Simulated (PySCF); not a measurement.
Gas-phase reaction: Ti(NH₂)₄ + 4 HCl + 3 TiCl₄ ⇌ 4 TiCl₄.NH₃

Method: PySCF energies plus ideal-gas RRHO corrections (1 bar). † marks an energy on the PBE0/def2-TZVP geometry and frequencies; other levels use their own. 6-31G* has spherical d functions here. All species are closed-shell singlets. Adducts (TiCl₄.NH₃) have no counterpoise correction, and HF, PBE, BLYP, B3LYP and PBE0 lack dispersion. Ti(NH₂)₄, TiCl₄.NH₃: computed as isolated molecules; such fragments, hydroxides, amides, oligomers or adducts are transient or little studied in the gas.

M06-2X/def2-TZVP† gives ΔH°(298 K) = -596 kJ.

Problem. What do ωB97M-V/def2-TZVP†, HF/6-31G*, ωB97X-V/def2-TZVP† give?

Solution. ωB97M-V/def2-TZVP†: -572 kJ; HF/6-31G*: -594 kJ; ωB97X-V/def2-TZVP†: -561 kJ. For scale, ΔH°(298 K) is -596 kJ at this level, -572 kJ at ωB97M-V/def2-TZVP†, and runs from -936 to -449 kJ over the 18 levels computed.
